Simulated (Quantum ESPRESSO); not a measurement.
```
Sr2NCl
1.0
    1.89890     1.09633     6.86706
   -1.89890     1.09633     6.86706
    0.00000    -2.19266     6.86706
N Cl Sr
1 1 2
Direct
  0.50000   0.50000   0.50000
  0.00000   0.00000   0.00000
  0.76901   0.76901   0.76901
  0.23099   0.23099   0.23099
```

Cell and atoms were relaxed with LDA from Materials Project entry mp-23033, within its symmetry.

Q: What does norm-conserving LDA (Quantum ESPRESSO, 84 Ry, without SOC) give for the electronic structure near the Fermi level?

A: The LDA gap is direct, 1.64 eV at F. Another valence extremum on the path lies within 0.02 eV, too close to call.
